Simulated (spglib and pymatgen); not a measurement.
Space group P4₂/mnm (No. 136); a = b = 4.6461 Å, c = 9.0665 Å, α = β = γ = 90.00°

```csv
atom,site,symmetry,x,y,z
Li,4e,2.mm,0.0000,0.0000,0.3340
Mo,2a,m.mm,0.0000,0.0000,0.0000
F,4f,m.2m,0.2959,0.2959,0.0000
F,8j,..m,0.2988,0.2988,0.3382
```

The cell is strained by -2 % along [110]; perpendicular directions and fractional coordinates are kept.

Q: Which space group has the crystal after this change?

A: Orthorhombic, point group mmm (order 8, from 16), Pearson symbol oS36. (No energy is implied.) Sites in one of the equivalent settings:

Space group Cmmm (No. 65); a = 6.4392 Å, b = 6.5706 Å, c = 9.0665 Å, α = 90.00°, β = 90.00°, γ = 90.00°

```json
[
 {"atom": "Li", "site": "4k", "symmetry": "mm2", "x": "0.0000", "y": "0.0000", "z": "0.3340"},
 {"atom": "Li", "site": "4l", "symmetry": "mm2", "x": "0.0000", "y": "0.5000", "z": "0.1660"},
 {"atom": "Mo", "site": "2c", "symmetry": "mmm", "x": "0.0000", "y": "0.5000", "z": "0.5000"},
 {"atom": "Mo", "site": "2a", "symmetry": "mmm", "x": "0.0000", "y": "0.0000", "z": "0.0000"},
 {"atom": "F", "site": "4g", "symmetry": "2mm", "x": "0.2959", "y": "0.0000", "z": "0.0000"},
 {"atom": "F", "site": "4j", "symmetry": "m2m", "x": "0.5000", "y": "0.2959", "z": "0.5000"},
 {"atom": "F", "site": "8o", "symmetry": ".m.", "x": "0.2988", "y": "0.0000", "z": "0.3382"},
 {"atom": "F", "site": "8n", "symmetry": "m..", "x": "0.0000", "y": "0.2012", "z": "0.1618"}
]
```

Structure: Materials Project mp-22439, relaxed with DFT. (spglib and pymatgen; tolerance 0.01 Å.)
